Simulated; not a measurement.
We look at the energy of configuration A over configuration B. The value is E(A) − E(B).

Cell A: a slab of TaN (rock salt, Fm-3m) cut along (100), 33 atoms, square cell of 6.25 Å (39.0 Å²), symmetry Pm within 0.02 Å, 8.0 Å thick under 16 Å of vacuum, in-plane vectors held at the crystal's; planes from bottom to top: Ta4N4 × 3 | Ta4N3 | N2, its two faces unlike (dipole correction applied); N missing from the crystal's sites; added, foreign or displaced atoms, above the top plane: N2 bound through N to 2 Ta at 2.08 Å; partly filled levels (a metallic host or states in the gap) with PBE; spin state with PBE: no moments, k-point mesh 4×4×1.
```yaml
crystal:
  lattice:
    - [6.24692, 0.00000, 0.00000]
    - [0.00000, 6.24692, 0.00000]
    - [0.00000, 0.00000, 23.72517]
  atoms:
    - { symbol: Ta, position: [0.00410, 0.00000, 0.34266] }
    - { symbol: N, position: [0.24850, 0.25249, 0.32795] }
    - { symbol: N, position: [0.97394, 0.00000, 0.42842] }
    - { symbol: Ta, position: [0.25234, 0.22703, 0.42752] }
    - { symbol: Ta, position: [0.01739, 0.00000, 0.52065] }
    - { symbol: N, position: [0.24688, 0.26609, 0.52049] }
    - { symbol: N, position: [0.00177, 0.00000, 0.61138] }
    - { symbol: Ta, position: [0.25938, 0.25997, 0.61236] }
    - { symbol: Ta, position: [0.99786, 0.50000, 0.34265] }
    - { symbol: N, position: [0.24850, 0.74751, 0.32795] }
    - { symbol: N, position: [0.02941, 0.50000, 0.42916] }
    - { symbol: Ta, position: [0.25234, 0.77297, 0.42752] }
    - { symbol: Ta, position: [0.98129, 0.50000, 0.52243] }
    - { symbol: N, position: [0.24688, 0.73391, 0.52049] }
    - { symbol: N, position: [0.99988, 0.50000, 0.61605] }
    - { symbol: Ta, position: [0.25938, 0.74003, 0.61236] }
    - { symbol: Ta, position: [0.49342, 0.00000, 0.34349] }
    - { symbol: N, position: [0.75090, 0.24708, 0.32937] }
    - { symbol: N, position: [0.52809, 0.00000, 0.43156] }
    - { symbol: Ta, position: [0.75058, 0.27447, 0.42828] }
    - { symbol: Ta, position: [0.48363, 0.00000, 0.52622] }
    - { symbol: N, position: [0.74822, 0.23073, 0.52089] }
    - { symbol: N, position: [0.50320, 0.00000, 0.62376] }
    - { symbol: Ta, position: [0.74190, 0.26134, 0.61236] }
    - { symbol: Ta, position: [0.50271, 0.50000, 0.34252] }
    - { symbol: N, position: [0.75090, 0.75292, 0.32937] }
    - { symbol: N, position: [0.47449, 0.50000, 0.42989] }
    - { symbol: Ta, position: [0.75058, 0.72553, 0.42828] }
    - { symbol: Ta, position: [0.50946, 0.50000, 0.52536] }
    - { symbol: N, position: [0.74822, 0.76927, 0.52089] }
    - { symbol: N, position: [0.61341, 0.50000, 0.66362] }
    - { symbol: Ta, position: [0.74190, 0.73866, 0.61236] }
    - { symbol: N, position: [0.38852, 0.50000, 0.66316] }
```

Cell B: a slab of TaN (rock salt, Fm-3m) cut along (100), 33 atoms, square cell of 6.25 Å (39.0 Å²), symmetry P4mm within 0.02 Å, 9.4 Å thick under 16 Å of vacuum, in-plane vectors held at the crystal's; planes from bottom to top: Ta4N4 × 3 | Ta3N4 | Ta | N, its two faces unlike (dipole correction applied); added, foreign or displaced atoms, above the top plane: TaN bound through Ta to 4 N at 2.27 Å; partly filled levels (a metallic host or states in the gap) with PBE; spin state with PBE: no moments, k-point mesh 4×4×1.
```xyz
33
Lattice="6.2469 0.0000 0.0000 0.0000 6.2469 0.0000 0.0000 0.0000 24.9979" Properties=species:S:1:pos:R:3 pbc="T T T"
Ta     0.0178     0.0178     8.0975
N      1.5617     1.5617     7.6454
N      0.0026     0.0026    10.2421
Ta     1.5617     1.5617    10.0320
Ta     0.0004     0.0004    12.5822
N      1.5617     1.5617    12.2896
N      0.0159     0.0159    14.7654
Ta     1.5617     1.5617    15.3676
Ta     0.0178     3.1056     8.0975
N      1.5617     4.6852     7.7318
N      0.0026     3.1209    10.2421
Ta     1.5617     4.6852    10.0456
Ta     0.0004     3.1231    12.5822
N      1.5617     4.6852    12.3105
N      0.0159     3.1075    14.7654
Ta     1.5617     4.6852    14.4886
Ta     3.1056     0.0178     8.0975
N      4.6852     1.5617     7.7318
N      3.1209     0.0026    10.2421
Ta     4.6852     1.5617    10.0456
Ta     3.1231     0.0004    12.5822
N      4.6852     1.5617    12.3105
N      3.1075     0.0159    14.7654
Ta     4.6852     1.5617    14.4886
Ta     3.1056     3.1056     8.0975
N      4.6852     4.6852     7.7801
N      3.1209     3.1209    10.2421
Ta     4.6852     4.6852    10.0938
Ta     3.1231     3.1231    12.5822
N      4.6852     4.6852    12.3110
N      3.1075     3.1075    14.7654
Ta     4.6852     4.6852    14.5024
N      1.5617     1.5617    17.0879
```

Computed with an electronic-structure code (plane waves, PAW), the program's default PAW set, cutoff 420 eV, 500 eV for r2SCAN. The structures are at rest with PBE, within the held lattices; other levels are single points on them. Neutral cells; Fermi-Dirac smearing of at most 0.05 eV in the solids, energies taken to zero width. The lattices are those relaxed with PBE, so at other levels the solids can be strained, which adds to the spread. Larger cells are relaxed from a start prepared with the learned potential CHGNet, on a coarser mesh till forces fall under 0.03 eV/Å, which some starts already meet. A dispersion term (D3(BJ), or D4 for r2SCAN) was computed beside these levels and is taken off wherever the name lacks it. No zero-point or thermal terms. The structures are the rest points that the relaxations reached, not proven lowest. The runs are scalar-relativistic, without spin-orbit coupling. No correction for cell size. Cell A has symmetry Pm within 0.02 Å and got no random move, so less symmetric positions, which may lie lower, weren't tried. Cell B has symmetry P4mm within 0.02 Å and got no random move, so less symmetric positions, which may lie lower, weren't tried.

Q: Predict the value from r2SCAN.

A: -0.44 eV for A less B, so A lies lower.

Q: How does the value move with the functional?

A: 
| Functional | value (eV) | less r2SCAN |
|---|---|---|
| PBE | -0.54 | -0.10 |

The levels shown span 0.10 eV, from PBE (-0.54) to r2SCAN (-0.44).

The program is an electronic-structure code.
